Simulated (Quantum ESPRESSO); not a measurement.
```
BiKRb2F6
1.0
    0.00000     4.76654     4.91098
    4.76654     0.00000     4.91098
    4.76654     4.76654     0.00000
K Rb Bi F
1 2 1 6
Direct
  0.50000   0.50000   0.50000
  0.75000   0.75000   0.75000
  0.25000   0.25000   0.25000
  0.00000   0.00000   0.00000
  0.23664   0.76336   0.76336
  0.76336   0.23664   0.23664
  0.76336   0.23664   0.76336
  0.23664   0.76336   0.23664
  0.76719   0.76719   0.23281
  0.23281   0.23281   0.76719
```
The cell was made here from a computed Materials Project entry: strained by +2 % along the cube axis and by -1 % across it, atoms relaxed (PBE without dispersion, pw.x of a modified build of Quantum ESPRESSO, symmetry kept). The parent is KRb2BiF6 in Fm-3m; whether this form has been observed was not checked. Stability against distortions was not tested.

A lattice sum over point charges, one formal value an element (K +1, Rb +1, Bi +3, F -1), with no Sternheimer factor, costs far less than a self-consistent run. Taken along the main axis of each site's self-consistent tensor, it gives:

```json
[
 {"site": "K (atom 1)", "V along that axis, point charges (a.u.)": "0.004"},
 {"site": "Bi (atom 4)", "V along that axis, point charges (a.u.)": "0.002"},
 {"site": "F1 (atoms 5, 6, 7, 8)", "V along that axis, point charges (a.u.)": "0.068"},
 {"site": "F2 (atoms 9, 10)", "V along that axis, point charges (a.u.)": "0.062"}
]
```

How do the values of the PAW reconstruction of the field gradient on a scalar-relativistic PBE ground state (Quantum ESPRESSO, JTH datasets) compare?


| site | Vzz, PAW (a.u.) | PAW over point charges |
|---|---|---|
| K | 0.132 | 30 |
| Bi | 0.351 | – |
| F1 | 0.365 | 5.3 |
| F2 | 0.399 | 6.5 |
  Cores are frozen. Against all-electron runs on small test molecules, this scheme's |Vzz| missed by +10 % on K, −6 to +4 % (−29 % in KF) on F. Bi had no test against all-electron runs. Spin–orbit coupling is left out, a limit on Bi.
